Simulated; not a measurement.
# OH on Al(110): change of the work function, part 4 of 5

Aim: the work function of Al(110) at several coverages of OH (longbridge site), and the dipole that each adsorbate carries.

Plane-wave DFT, PBE, built-in PAW (the session's first sound run).

So far, work function, upper face (eV): step 2 (the clean slab) 3.99; step 3 (47 atoms, coverage 0.111 ML, cell 3x3) 3.60; step 4 (22 atoms, coverage 0.25 ML, cell 2x2) 3.10.

### Step 5. The covered slab, k-mesh 4×5×1, coverage 0.5 ML

System of this step: OH/Al(110). The cell holds 24 atoms: 20 Al, 2 O and 2 H. Cell: a = 8.100 Å, b = 5.728 Å, c = 25.115 Å, α = 90.0°, β = 90.0°, γ = 90.0°. Vacuum lies along c.

Another coverage, to see how the dipoles act on each other as their distance changes.

input.yaml reads:

```yaml
crystal:
  lattice:
    - [8.1, 0.0, 0.0]
    - [0.0, 5.7275649276, 0.0]
    - [0.0, 0.0, 25.1145817776]
  atoms:
    - { symbol: Al, position: [0.0, 0.0, 0.3583575502] }
    - { symbol: Al, position: [0.25, 0.25, 0.4153718873] }
    - { symbol: Al, position: [0.0, 0.0, 0.4712208211] }
    - { symbol: Al, position: [0.25, 0.25, 0.5299924857] }
    - { symbol: Al, position: [0.0, 0.0, 0.5827125415] }
    - { symbol: Al, position: [0.0, 0.5, 0.3583575502] }
    - { symbol: Al, position: [0.25, 0.75, 0.4153718873] }
    - { symbol: Al, position: [0.0, 0.5, 0.4712208211] }
    - { symbol: Al, position: [0.25, 0.75, 0.5299924857] }
    - { symbol: Al, position: [0.0, 0.5, 0.5827125415] }
    - { symbol: Al, position: [0.5, 0.0, 0.3583575502] }
    - { symbol: Al, position: [0.75, 0.25, 0.4153718873] }
    - { symbol: Al, position: [0.5, 0.0, 0.4712208211] }
    - { symbol: Al, position: [0.75, 0.25, 0.5299924857] }
    - { symbol: Al, position: [0.5, 0.0, 0.5827125415] }
    - { symbol: Al, position: [0.5, 0.5, 0.3583575502] }
    - { symbol: Al, position: [0.75, 0.75, 0.4153718873] }
    - { symbol: Al, position: [0.5, 0.5, 0.4712208211] }
    - { symbol: Al, position: [0.75, 0.75, 0.5299924857] }
    - { symbol: Al, position: [0.5, 0.5, 0.5827125415] }
    - { symbol: O, position: [0.25, 0.0, 0.6026212943] }
    - { symbol: O, position: [0.75, 0.5, 0.6026212943] }
    - { symbol: H, position: [0.25, 0.0, 0.6416424498] }
    - { symbol: H, position: [0.75, 0.5, 0.6416424498] }
kpoints:
  mp_grid: { grid: [4, 5, 1] }
hamiltonian:
  xc: pbe
scf:
  occupations: { method: fermi_dirac, width: 0.1 }
  convergence: { dr2_threshold: 1.0e-08 }
efield:
  axis: 3
  dipole_correction: true
  ramp_position: 0.97
  ramp_width: 0.06
relax:
  f_tol: 0.02
  max_steps: 60
  constraints: [{ sites: [0, 1, 5, 6, 10, 11, 15, 16] }]
output:
  bader: true
  dos: { projected: true, e_range: [-8, 4] }
  write_potential: true
  write_density: true
  volumetric_format: npy
```

Command:

```console
$ dft run input.yaml --threads 4 --pin off --max-ram 6144MiB --backend cpu --events-out ev --progress --plain --runs-dir out
```

Numbers of over 12 decimals in the logs are rounded to 6 here.

Output:

```text
[...]
Crystal: 24 atoms, lattice volume = 1165.148 Å³
Basis set: ecut = 420 eV, 22823 PW (Γ), exchange–correlation on 120×80×360 points (8 copies of the dense FFT grid, shifted against one another)
Bands: 61, of which v1, the nominal top of the filled ones, is band 37 counted from 1 (36 counted from 0)
Symmetry: 8 space group operations
[...]
2     Al     -0.0223     0.0000
     3     Al     -0.0921     0.0004
     4     Al      0.5713     0.0001
     5     Al      0.0416     0.0000
     6     Al     -0.0124     0.0000
     7     Al     -0.0223     0.0000
[...]
20      O     -1.5300     0.0029
    21      O     -1.5300     0.0029
    22      H      0.5580     0.0020
    23      H      0.5580     0.0020
  estimated error of the sums over rays = 4.3e-4 e
[key lines of the parts left out:]
SCF converged after 6 iterations
Free energy (F): -11912.824439 eV
Fermi energy:    0.161284 eV
Dipole field:    D = 0.062788 V/Å  (p = 0.404294 e·Å, saw-weighted, corrected)
Work function:   Φ+ = 2.4361 eV   Φ− = 4.0130 eV
```

Run time: 4 min. Hardware: 4 threads of Arm Neoverse V1, shared host; peak memory 2 GiB; 15 min of CPU time.

The steps of the relaxation:

```tsv
step	energy less that of the first step (eV)	largest force component (eV/Å)
1	0.0000	0.9632
2	-0.3151	1.0067
3	-0.9510	0.9451
4	-1.5099	0.6294
5	-1.8627	0.2282
6	-2.0353	0.1814
7	-2.0638	0.0536
8	-2.0639	0.1002
9	-2.0642	0.0008
```

Forces are held to the 8 operations that the run works with; a distortion that breaks them can't arise in this run.

The atoms that moved most (Å):

```tsv
atom	dx	dy	dz	length
O21	0.000	0.000	1.001	1.001
O22	0.000	0.000	1.001	1.001
H23	0.000	0.000	0.990	0.990
H24	0.000	0.000	0.990	0.990
Al15	-0.452	0.000	0.354	0.574
Al10	-0.452	0.000	0.354	0.574
Al5	0.452	0.000	0.354	0.574
Al20	0.452	0.000	0.354	0.574
```

Final coordinates:

```
Al O H
1.0
     8.10000    0.00000    0.00000
     0.00000    5.72756    0.00000
     0.00000    0.00000   25.11458
Al O H
20 2 2
Direct
  0.00000 0.00000 0.35836
  0.25000 0.25000 0.41537
  0.00477 0.00000 0.47342
  0.25000 0.26483 0.52710
  0.05581 0.00000 0.59681
  0.00000 0.50000 0.35836
  0.25000 0.75000 0.41537
  0.99523 0.50000 0.47342
  0.25000 0.73517 0.52710
  0.94419 0.50000 0.59681
  0.50000 0.00000 0.35836
  0.75000 0.25000 0.41537
  0.49523 0.00000 0.47342
  0.75000 0.23517 0.52710
  0.44419 0.00000 0.59681
  0.50000 0.50000 0.35836
  0.75000 0.75000 0.41537
  0.50477 0.50000 0.47342
  0.75000 0.76483 0.52710
  0.55581 0.50000 0.59681
  0.25000 0.00000 0.64247
  0.75000 0.50000 0.64247
  0.25000 0.00000 0.68107
  0.75000 0.50000 0.68107
```

The relaxation took 9 steps and lowered the energy by 2.1 eV; the largest force on the free atoms ends at 7.5e-4 eV/Å.

The covered face has 2.44 eV, -1.56 eV against the clean one; the bare back face has moved by +0.02 eV, a measure of how thin the slab is.

### Step 6. Adsorbate added, k-mesh 8×10×1, coverage 1 ML

System of this step: OH/Al(110). The cell holds 7 atoms: 5 Al, 1 O and 1 H. Cell: a = 4.050 Å, b = 2.864 Å, c = 25.115 Å, α = 90.0°, β = 90.0°, γ = 90.0°. Vacuum lies along c.

Another coverage, to see how the dipoles act on each other as their distance changes.

input.yaml, the sections that differ from step 5:

```yaml
crystal:
  lattice:
    - [4.05, 0.0, 0.0]
    - [0.0, 2.8637824638, 0.0]
    - [0.0, 0.0, 25.1145817776]
  atoms:
    - { symbol: Al, position: [0.0, 0.0, 0.3583575502] }
    - { symbol: Al, position: [0.5, 0.5, 0.4153718873] }
    - { symbol: Al, position: [0.0, 0.0, 0.4712208211] }
    - { symbol: Al, position: [0.5, 0.5, 0.5299924857] }
    - { symbol: Al, position: [0.0, 0.0, 0.5827125415] }
    - { symbol: O, position: [0.5, 0.0, 0.6026212943] }
    - { symbol: H, position: [0.5, 0.0, 0.6416424498] }
kpoints:
  mp_grid: { grid: [8, 10, 1] }
relax:
  f_tol: 0.02
  max_steps: 60
  constraints: [{ sites: [0, 1] }]
output:
  bader: true
  write_potential: true
  write_density: true
  volumetric_format: npy
# hamiltonian, scf, efield: as in step 5
```

Output:

```text
[...]
Crystal: 7 atoms, lattice volume = 291.287 Å³
Basis set: ecut = 420 eV, 5727 PW (Γ), exchange–correlation on 60×40×360 points (8 copies of the dense FFT grid, shifted against one another)
Bands: 18, of which v1, the nominal top of the filled ones, is band 11 counted from 1 (10 counted from 0)
Symmetry: 4 space group operations
[...]
- { symbol: H, position: [0.500000, 0, 0.674461] }
--- Bader charges: 7 sites ---
  site symbol  charge [e]  shift [e]
     0     Al      0.0235     0.0000
     1     Al     -0.0180     0.0000
     2     Al     -0.0052     0.0000
     3     Al      0.0482     0.0000
     4     Al      0.8471     0.0004
     5      O     -1.3981     0.0016
     6      H      0.5024     0.0012
  estimated error of the sums over rays = 3.2e-4 e
[key lines of the parts left out:]
SCF converged after 5 iterations
Free energy (F): -3269.564738 eV
Fermi energy:    0.214758 eV
Dipole field:    D = 0.074921 V/Å  (p = 0.120605 e·Å, saw-weighted, corrected)
Work function:   Φ+ = 2.3694 eV   Φ− = 4.2510 eV
```

It took 49 s on 4 threads; peak memory 0.56 GiB; 3.1 min of CPU time.

Step by step:

```tsv
step	energy less that of the first step (eV)	largest force component (eV/Å)
1	0.0000	0.7695
2	-0.0875	0.8422
3	-0.2890	0.7388
4	-0.3802	0.1753
5	-0.4283	0.1735
6	-0.4353	0.0413
7	-0.4355	0.0408
8	-0.4356	0.0010
```

The run keeps the 4 symmetry operations that it works with, so distortions that break them were not tested.

The atoms that moved most (Å):

```tsv
atom	dx	dy	dz	length
O6	0.000	0.000	0.831	0.831
H7	0.000	0.000	0.824	0.824
Al5	0.000	0.000	0.490	0.490
Al3	0.000	0.000	0.066	0.066
Al4	0.000	0.000	-0.033	0.033
```

Running mean over 1.432 Å of the planar mean; the ramp of the sawtooth is left out. Table of electron's electrostatic potential energy less the Fermi level by z:

```tsv
z (Å)	electron's electrostatic potential energy less the Fermi level (eV)
4	4.25
5	4.25
6	4.22
7	3.84
8	0.882
9	-3.50
10	-4.48
11	-4.39
12	-4.63
13	-4.42
14	-2.83
15	-3.57
16	-3.22
17	0.796
18	2.16
19	2.35
20	2.37
21	2.37
22	2.37
```

The relaxation took 8 steps and lowered the energy by 0.44 eV; the largest force on the free atoms ends at 9.7e-4 eV/Å.

The covered face has 2.37 eV, -1.63 eV against the clean one; the bare back face has moved by +0.26 eV, a measure of how thin the slab is.

### Step 7. Work function against coverage

This step: plane-wave DFT, PBE, built-in PAW; work function against coverage.

The runs are now put side by side.

Numbers from this step:

| Quantity | Value |
| --- | --- |
| work function of the clean face | 3.995 eV |
| largest change of the work function | -1.626 eV |

The work function of the covered face by coverage:

```tsv
coverage (adsorbates/nm²)	work function of the covered face (eV)
0.00	3.99
0.96	3.60
2.16	3.10
4.31	2.44
8.62	2.37
```

The dipole per adsorbate comes from the change of the cell's dipole. Coverage, by row:

```tsv
coverage (1/nm²)	coverage (ML)	work function (eV)	change (eV)	dipole per adsorbate, positive end outwards (debye)	mean height of the added atoms over the highest substrate atom (Å)
0.9579	0.1111	3.599	-0.3963	1.168	1.655
2.155	0.25	3.097	-0.8983	1.122	1.641
4.311	0.5	2.436	-1.559	0.973	1.631
8.622	1	2.369	-1.626	0.58	1.328
```

### Step 8. The slab at 0.25 ML, atoms frozen

This step: plane-wave DFT, PBE, built-in PAW.

System of this step: OH/Al(110). The cell holds 22 atoms: 20 Al, 1 O and 1 H. Cell: a = 8.100 Å, b = 5.728 Å, c = 25.115 Å, α = 90.0°, β = 90.0°, γ = 90.0°. Vacuum lies along c.

To see where the charge goes, the covered slab, the bare substrate and the adsorbate layer are each run at the same frozen positions and on the same grid.

input.yaml reads:

```yaml
crystal:
  lattice:
    - [8.1, 0.0, 0.0]
    - [0.0, 5.7275649276, 0.0]
    - [0.0, 0.0, 25.1145817776]
  atoms:
    - { symbol: Al, position: [0.0, 0.0, 0.3583575502] }
    - { symbol: Al, position: [0.25, 0.25, 0.4153718873] }
    - { symbol: Al, position: [-0.0061435206, 0.0, 0.4732948779] }
    - { symbol: Al, position: [0.25, 0.2555965807, 0.5239720517] }
    - { symbol: Al, position: [0.0577899123, 0.0, 0.5951641883] }
    - { symbol: Al, position: [0.0, 0.5, 0.3583575502] }
    - { symbol: Al, position: [0.25, 0.75, 0.4153718873] }
    - { symbol: Al, position: [-0.010197166, 0.5, 0.4720722654] }
    - { symbol: Al, position: [0.25, 0.7444034193, 0.5239720517] }
    - { symbol: Al, position: [0.0072959486, 0.5, 0.582397955] }
    - { symbol: Al, position: [0.5, 0.0, 0.3583575502] }
    - { symbol: Al, position: [0.75, 0.25, 0.4153718873] }
    - { symbol: Al, position: [0.5061435206, 0.0, 0.4732948779] }
    - { symbol: Al, position: [0.75, 0.2398975914, 0.5357684529] }
    - { symbol: Al, position: [0.4422100877, 0.0, 0.5951641883] }
    - { symbol: Al, position: [0.5, 0.5, 0.3583575502] }
    - { symbol: Al, position: [0.75, 0.75, 0.4153718873] }
    - { symbol: Al, position: [0.510197166, 0.5, 0.4720722654] }
    - { symbol: Al, position: [0.75, 0.7601024086, 0.5357684529] }
    - { symbol: Al, position: [0.4927040514, 0.5, 0.582397955] }
    - { symbol: O, position: [0.25, 0.0, 0.6411969888] }
    - { symbol: H, position: [0.25, 0.0, 0.6798069587] }
kpoints:
  mp_grid: { grid: [4, 5, 1] }
hamiltonian:
  xc: pbe
scf:
  occupations: { method: fermi_dirac, width: 0.1 }
  convergence: { dr2_threshold: 1.0e-08 }
efield:
  axis: 3
  dipole_correction: true
  ramp_position: 0.97
  ramp_width: 0.06
output:
  write_potential: true
  write_density: true
  volumetric_format: npy
```

Output:

```text
[...]
Crystal: 22 atoms, lattice volume = 1165.148 Å³
Basis set: ecut = 420 eV, 22823 PW (Γ)
Bands: 56, of which v1, the nominal top of the filled ones, is band 34 counted from 1 (33 counted from 0)
Symmetry: 4 space group operations
[...]
k-points: 9 of 20
[...]
SCF iter   1: F=—  HF=-11328.790959 eV  |F-HF|=—  |Δ(HF+E_count)|=         —  Δρ=1.29e-3  dr2=1.37e-1  ethr=1.77e-3  p=0.082 e·Å  D=1.27e-2 V/Å  ΔV_dip=-0.32 eV  dr2_dipole=6.53e-2  V_vac-E_F(+/−)=3.58/3.90 eV  ⟨swp⟩=15.9  Hψ=3802  notcnv=0
[...]
SCF iter   8: F=-11328.781699 eV  HF=-11328.781699 eV  |F-HF|=2.69e-9  |Δ(HF+E_count)|=   7.66e-8  Δρ=4.14e-7  dr2=6.60e-9  ethr=1.49e-11  p=0.233 e·Å  D=3.62e-2 V/Å  ΔV_dip=-0.91 eV  dr2_dipole=6.64e-10  V_vac-E_F(+/−)=3.10/4.00 eV  ⟨swp⟩=21.8  Hψ=2226  notcnv=0
SCF 1 converged in 8 iterations: F = -11328.781699 eV  dr2 = 6.60e-9
[...]
SCF converged after 8 iterations
Free energy (F): -11328.781699 eV
[...]
Internal energy: -11328.505765 eV  (E = F + TS)
E sigma→0 (E₀):  -11328.643732 eV
Entropy (-TS):   -0.275935 eV (-12.542 meV/atom)
Fermi energy:    -0.140765 eV
Dipole field:    D = 0.036185 V/Å  (p = 0.232999 e·Å, saw-weighted, corrected)
Work function:   Φ+ = 3.0964 eV   Φ− = 4.0051 eV
[...]
--- Band table (eV; the first three rows and the last of 9) ---
  k-point 0: bands = [... 30 lower, -1.2645, -0.8878, -0.8675, -0.8083, -0.0646, 0.2844, 0.3995, 0.5733, ... 18 higher]
  k-point 1: bands = [... 30 lower, -0.7875, -0.7128, -0.6287, -0.5928, -0.1464, -0.0117, 0.1307, 0.1870, ... 18 higher]
  k-point 2: bands = [... 30 lower, -0.2824, -0.2049, -0.1758, -0.0452, 0.1080, 0.4408, 0.5290, 0.6797, ... 18 higher]
  k-point 8: bands = [... 30 lower, -1.0891, -0.8441, -0.2193, 0.0375, 0.2171, 0.3606, 0.5528, 0.5738, ... 18 higher]
```

Wall time 29 s (4 threads); peak memory 1.9 GiB; 1.8 min of CPU time.

This step gave:

| Quantity | Value |
| --- | --- |
| energy at zero smearing | -11328.6437 eV |
| work function, upper face | 3.096 eV |
| work function, lower face | 4.005 eV |
| dipole along the normal | 0.2330 e·Å |
| step between the vacuum levels | -0.9088 eV |

The work function of the upper face is 3.10 eV.

### Step 9. The substrate of the 0.25 ML cell alone

System of this step: OH/Al(110), substrate alone, atoms held. The cell holds 20 atoms: 20 Al. Its edges and angles: a = 8.100 Å, b = 5.728 Å, c = 25.115 Å, α = 90.0°, β = 90.0°, γ = 90.0°. Vacuum lies along c.

The second part, atoms unmoved.

input.yaml: that of step 8 with these lines changed.

```diff
@@ -26,4 +26,2 @@
     - { symbol: Al, position: [0.4927040514, 0.5, 0.582397955] }
-    - { symbol: O, position: [0.25, 0.0, 0.6411969888] }
-    - { symbol: H, position: [0.25, 0.0, 0.6798069587] }
 kpoints:
```

Output:

```text
[...]
Crystal: 20 atoms, lattice volume = 1165.148 Å³
Basis set: ecut = 420 eV, 22823 PW (Γ)
Bands: 50, of which v1, the nominal top of the filled ones, is band 30 counted from 1 (29 counted from 0)
Symmetry: 4 space group operations
[...]
k-points: 9 of 20
[...]
SCF iter   1: F=—  HF=-10744.249554 eV  |F-HF|=—  |Δ(HF+E_count)|=         —  Δρ=1.17e-3  dr2=1.13e-1  ethr=1.77e-3  p=0.001 e·Å  D=8.22e-5 V/Å  ΔV_dip=-0.00 eV  dr2_dipole=2.63e-2  V_vac-E_F(+/−)=3.95/3.95 eV  ⟨swp⟩=11.4  Hψ=2792  notcnv=0
[...]
SCF iter   7: F=-10744.249074 eV  HF=-10744.249074 eV  |F-HF|=1.21e-8  |Δ(HF+E_count)|=   1.39e-7  Δρ=4.93e-7  dr2=6.84e-9  ethr=1.67e-11  p=-0.014 e·Å  D=-2.20e-3 V/Å  ΔV_dip=0.06 eV  dr2_dipole=1.13e-10  V_vac-E_F(+/−)=4.05/4.00 eV  ⟨swp⟩=14.8  Hψ=1917  notcnv=0
SCF 1 converged in 7 iterations: F = -10744.249074 eV  dr2 = 6.84e-9
[...]
SCF converged after 7 iterations
Free energy (F): -10744.249074 eV
[...]
Internal energy: -10743.951817 eV  (E = F + TS)
E sigma→0 (E₀):  -10744.100445 eV
Entropy (-TS):   -0.297257 eV (-14.863 meV/atom)
Fermi energy:    -0.546523 eV
Dipole field:    D = -0.002204 V/Å  (p = -0.014191 e·Å, saw-weighted, corrected)
Work function:   Φ+ = 4.0517 eV   Φ− = 3.9964 eV
[...]
--- Band table (eV; the first three rows and the last of 9) ---
  k-point 0: bands = [... 26 lower, -1.6695, -1.4322, -1.2615, -1.2285, -0.7730, -0.2818, -0.1478, 0.0580, ... 16 higher]
  k-point 1: bands = [... 26 lower, -1.2290, -1.2258, -1.0829, -1.0419, -0.7628, -0.4893, -0.3902, -0.2702, ... 16 higher]
  k-point 2: bands = [... 26 lower, -0.9383, -0.6470, -0.5840, -0.4559, -0.3336, -0.1398, 0.0434, 0.1154, ... 16 higher]
  k-point 8: bands = [... 26 lower, -1.4739, -1.3974, -0.5948, -0.5168, -0.4224, -0.0885, -0.0541, 0.1531, ... 16 higher]
```

Elapsed: 23 s, on 4 threads; peak memory 1.7 GiB; 85 s of CPU time.

Numbers from this step:

```yaml
energy_at_zero_smearing: -10744.1004 eV
work_function_upper_face: 4.052 eV
work_function_lower_face: 3.996 eV
dipole_along_the_normal: -0.01419 e·Å
step_between_the_vacuum_levels: 0.05535 eV
```

The work function of the upper face is 4.05 eV.

### Step 10. The adsorbate layer of the 0.25 ML cell alone

System of this step: OH/Al(110), adsorbate layer alone, atoms held. The cell holds 2 atoms: 1 O and 1 H. Its edges and angles: a = 8.100 Å, b = 5.728 Å, c = 25.115 Å, α = 90.0°, β = 90.0°, γ = 90.0°. Vacuum lies along c.

The third part; a free layer of atoms may carry a moment, so spin is on.

input.yaml, the sections that differ from step 9:

```yaml
crystal:
  lattice:
    - [8.1, 0.0, 0.0]
    - [0.0, 5.7275649276, 0.0]
    - [0.0, 0.0, 25.1145817776]
  atoms:
    - { symbol: O, position: [0.25, 0.0, 0.6411969888], spin: 1.0 }
    - { symbol: H, position: [0.25, 0.0, 0.6798069587] }
magnetization:
  spin_polarized: true
# kpoints, hamiltonian, scf, efield, output: as in step 9
```

Output:

```text
[...]
Crystal: 2 atoms, lattice volume = 1165.148 Å³
Basis set: ecut = 420 eV, 22823 PW (Γ)
Bands: 8, of which v1, the nominal top of the filled ones, is band 4 counted from 1 (3 counted from 0)
Symmetry: 4 space group operations
k-points: 9 of 20
[...]
Starting moments: Σ|m| = 1 μB on 1 of 2 sites
[...]
SCF iter   1: F=—  HF=-580.557633 eV  |F-HF|=—  |Δ(HF+E_count)|=         —  Δρ=7.51e-3 (↑6.63e-3 ↓7.51e-3)  dr2=1.62e0  dr2_m=1.41e-1  M=1.000 μB ∫|m|=1.034 μB  β_m=1.00  ethr=3.10e-3  p=-0.000 e·Å  D=-4.58e-8 V/Å  ΔV_dip=0.00 eV  dr2_dipole=1.51e-2  V_vac-E_F(+/−)=9.72/9.72 eV  ⟨swp⟩=6.5  Hψ=1277  notcnv=0
[...]
SCF iter   8: F=—  HF=-580.113466 eV  |F-HF|=—  |Δ(HF+E_count)|=   6.04e-4  Δρ=7.23e-5 (↑2.42e-5 ↓7.23e-5)  dr2=3.54e-5  dr2_m=1.35e-5  M=1.000 μB ∫|m|=1.026 μB  β_m=1.20  ethr=4.96e-7  p=0.319 e·Å  D=4.96e-2 V/Å  ΔV_dip=-1.24 eV  dr2_dipole=6.39e-8  V_vac-E_F(+/−)=6.49/7.74 eV  ⟨swp⟩=2.6  Hψ=235  notcnv=0
[...]
spin-set hold released at iteration 8 (site moments contracting): the magnetisation degrees of freedom join the quasi-Newton model from the next iteration; the mixer history was flushed
SCF iter   9: F=—  HF=-580.113778 eV  |F-HF|=—  |Δ(HF+E_count)|=   3.13e-4  Δρ=1.94e-4 (↑2.78e-5 ↓1.94e-4)  dr2=1.59e-4  dr2_m=7.53e-5  M=1.000 μB ∫|m|=1.026 μB  β_m=1.20  ethr=4.96e-7  p=0.319 e·Å  D=4.95e-2 V/Å  ΔV_dip=-1.24 eV  dr2_dipole=1.04e-8  V_vac-E_F(+/−)=6.50/7.74 eV  ⟨swp⟩=2.9  Hψ=211  notcnv=0
density mixer auto → broyden: no gap read (density of states about μ 1.44 of a free-electron gas's, 28 screened modes)
SCF iter  10: F=—  HF=-580.114179 eV  |F-HF|=—  |Δ(HF+E_count)|=   4.00e-4  Δρ=3.91e-4 (↑7.99e-5 ↓3.91e-4)  dr2=7.19e-4  dr2_m=2.80e-4  M=1.000 μB ∫|m|=1.025 μB  β_m=1.20  ethr=4.96e-7  p=0.318 e·Å  D=4.94e-2 V/Å  ΔV_dip=-1.24 eV  dr2_dipole=6.31e-8  V_vac-E_F(+/−)=6.51/7.75 eV  ⟨swp⟩=2.5  Hψ=225  notcnv=0  κ⁻¹=1.0e0(r=1)
[...]
SCF iter  25: F=-580.190862 eV  HF=-580.190862 eV  |F-HF|=1.64e-8  |Δ(HF+E_count)|=   5.83e-8  Δρ=6.64e-7 (↑5.72e-7 ↓6.64e-7)  dr2=4.15e-9  dr2_m=2.44e-10  M=1.000 μB ∫|m|=1.055 μB  ethr=1.43e-10  p=0.318 e·Å  D=4.94e-2 V/Å  ΔV_dip=-1.24 eV  dr2_dipole=1.93e-11  V_vac-E_F(+/−)=6.28/7.52 eV  ⟨swp⟩=8.4  Hψ=1099  notcnv=0
SCF 1 converged in 25 iterations: F = -580.190862 eV  dr2 = 4.15e-9
[...]
at 7 of the mixer's solves, the last at iteration 16, it left a direction of its history that read negative out of its fit and stepped the other way along it
[...]
this state was not tested for a lower state beside it, because the mixer in use, unlike msr1, does not test its closes by its own steps (another_mixer; see scf.mixing.algorithm and scf.lower_state_search)
SCF converged after 25 iterations
Magnetization: 1.0000 μB (4.0000 up, 3.0000 down)
Absolute magnetization: 1.0555 μB (∫|ρ↑−ρ↓|, with the PAW one-centre terms)
[...]
Per-site moments (μB) at R_I (Å): [(0.316324, 0.399990), (-0.00469437, 0.399990)]
Free energy (F): -580.190862 eV
[...]
Internal energy: -580.177505 eV  (E = F + TS)
E sigma→0 (E₀):  -580.184184 eV
Entropy (-TS):   -0.013356 eV (-6.678 meV/atom)
Fermi energy:    -7.005090 eV
Dipole field:    D = 0.049438 V/Å  (p = 0.318329 e·Å, saw-weighted, corrected)
Work function:   Φ+ = 6.2811 eV   Φ− = 7.5227 eV
[...]
--- Band table (eV; the first three rows and the last of 18) ---
[...]
```

The job ended after 14 s (4 threads; peak memory 1.2 GiB).

This step gave:

```
energy at zero smearing        : -580.1842 eV
total moment                   : 1.0000 μB
site moments                   : 0.3163, -0.004694 μB
dipole along the normal        : 0.3183 e·Å
step between the vacuum levels : -1.242 eV
```

Site moment by atom:

```tsv
atom	site moment (μB)
O1	0.316
H2	-0.005
```

The free layer carries a moment of 1.0 μB a cell.

[end of part 4 of 5]

[Logs are printed without paths, hosts, clocks, repeated set-up lines and the standing remarks that a program may print on its own settings, such as how far it seeks lower states.]

[Hosts, paths, dates, database ids (printed as entryN), source tags and the programs' standing remarks are cut or masked in the printed files.]

[Maps of the electrostatic potential energy from the program leave out the sawtooth potential of an applied field or a dipole correction, so their vacuum need not be flat; planar profiles and work functions include it.]
